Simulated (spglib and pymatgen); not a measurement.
Simulated powder pattern, Cu Kα1, λ = 1.54056 Å (kinematic, ideal powder, no thermal factors, no anomalous dispersion; the 14 strongest lines at most, above 1 %, up to 2θ = 90°):

```tsv
2θ (°)	I/Imax (%)
24.69	27
34.04	100
35.07	25
38.70	24
42.50	53
49.67	9.2
52.48	9.8
60.92	21
61.58	9.4
64.04	10
66.75	11
71.65	11
75.08	13
77.09	9.2
```

Which structure gives this pattern?
A. Ce(FeSb3)4, Im-3 (No. 204), a = b = c = 9.1563 Å, α = β = γ = 90.00°
B. Fe2B2O5, P-1 (No. 2), a = 3.2118 Å, b = 6.1798 Å, c = 9.3022 Å, α = 104.31°, β = 90.26°, γ = 91.56°
C. Ce4(FeB2)3, R-3m, hexagonal axes (No. 166), a = b = 5.2638 Å, c = 21.6193 Å, α = β = 90.00°, γ = 120.00°
D. Nd(FeB)4, P4₂/n, origin choice 1 (No. 86), a = b = 7.0554 Å, c = 3.8089 Å, α = β = γ = 90.00°

C, Ce4(FeB2)3, R-3m, hexagonal axes (No. 166), a = b = 5.2638 Å, c = 21.6193 Å, α = β = 90.00°, γ = 120.00°

Other candidates: Nd(FeB)4, DFT-relaxed, Materials Project mp-1106404; Ce(FeSb3)4, DFT-relaxed, Materials Project mp-1181682; Fe2B2O5, DFT-relaxed, Materials Project mp-19333.

The structure is the DFT-relaxed one (GGA, GGA+U or r2SCAN) of Materials Project entry mp-1104452. Worked out with spglib and pymatgen to 0.01 Å.
